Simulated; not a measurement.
## Habitual settings against a tight run: ZnPd₂ (P1, 6 atoms in the cell)

Self-consistent single point.

```
CELL_PARAMETERS angstrom
      2.89005     0.00000     0.00000
      0.00000     2.89005     0.00000
      0.00000     0.00000    10.29183
ATOMIC_POSITIONS crystal
  Zn 0.48839 0.49066 0.33255
  Zn 0.51879 0.51614 0.66253
  Pd 0.99555 0.00083 0.81566
  Pd 0.98805 0.99781 0.18555
  Pd 0.00528 0.98363 0.49669
  Pd 0.50393 0.51093 0.00702
```

Level of theory: PBEsol, PAW files made with PBE (plane waves).

Base settings: basis.ecutwfc = 420 eV; kpoints.mp_grid.grid = 8 8 3; hamiltonian.xc = pbesol; hamiltonian.pseudopotentials = {kind: paw} (the program's default PAW files); scf.occupations.method = cold; scf.occupations.width = 0.272 eV.

Tight run (finer mesh or higher cutoff; not a proven limit): basis.ecutwfc: 420 eV → 590 eV; kpoints.mp_grid.grid: 8 8 3 → 11 11 5; scf.convergence.dr2_threshold: default (1e-07 eV) → 1e-09 eV. It gave Fermi level (on the code's own zero) 17.10 eV; pressure -3.73 GPa; largest force (vector length) 0.633 eV/Å.

Quick runs, as changes from the base:
- A: the base itself
- B: basis.ecutwfc: 420 eV → 210 eV; kpoints.mp_grid.grid: 8 8 3 → 4 4 4; kpoints.mp_grid.shift: default → 0.5 0.5 0.5
- C: basis.ecutwfc: 420 eV → 295 eV; kpoints.mp_grid.grid: 8 8 3 → 8 8 8; kpoints.mp_grid.shift: default → 0.5 0.5 0.5
- D: kpoints.mp_grid.grid: 8 8 3 → 4 4 4; hamiltonian.xc: pbesol → lda; scf.occupations.method: cold → gaussian; scf.occupations.width: 0.272 eV → 0.5 eV; kpoints.mp_grid.shift: default → 0.5 0.5 0.5; scf.convergence.dr2_threshold: default (1e-07 eV) → 0.001 eV [LDA (PW92)]
- E: basis.ecutwfc: 420 eV → 250 eV; kpoints.mp_grid.grid: 8 8 3 → 6 6 6
- F: basis.ecutwfc: 420 eV → 210 eV; kpoints.mp_grid.grid: 8 8 3 → 8 8 8; kpoints.mp_grid.shift: default → 0.5 0.5 0.5

Energies are extrapolated to zero smearing width, which holds to low order in the width alone.

Dashes: time of B, D, E, under 30 s; energy of D, another energy zero.

† marks runs with another functional, U, potentials or spin treatment: their distance from the tight run is not a convergence error alone.

The count of work is k-points × plane waves × bands × iterations; it is no time. Core times come from one kind of shared machine and are given to one figure; runs under 30 s give none.

Pressures in the table are the program's without its Pulay estimate, at a fixed set of plane waves; the tight run's value above holds the estimate.

The starting cell comes from a database of computed structures (which also holds hypothetical and non-ambient phases and stackings), without a prior relaxation at this level. Its atoms were displaced at random from the sites of space group no. 123. Spin polarisation is off. In the base run, with a pressure of about -4 GPa the cell is away from its equilibrium volume at this level.

| run | energy less tight (meV/atom) | pressure less tight (GPa) | largest miss in a force vector (eV/Å) | count of work / tight | core time / tight (rough) |
|---|---|---|---|---|---|
| A | 5.6 | 0.01 | 0.021 | 0.16 | 0.2 |
| B | 6204.9 | -347.82 | 1.357 | 0.016 | – |
| C | 163.5 | -17.74 | 0.124 | 0.22 | 0.3 |
| D† | – | -4.74 | 0.236 | 0.034 | – |
| E | 1302.7 | -98.43 | 0.268 | 0.081 | – |
| F | 6149.0 | -347.50 | 1.414 | 0.13 | 0.2 |

Among the runs at the tight run's level, the energy misses run from 5.6 to 6204.9 meV/atom.

Keys are those of the program.
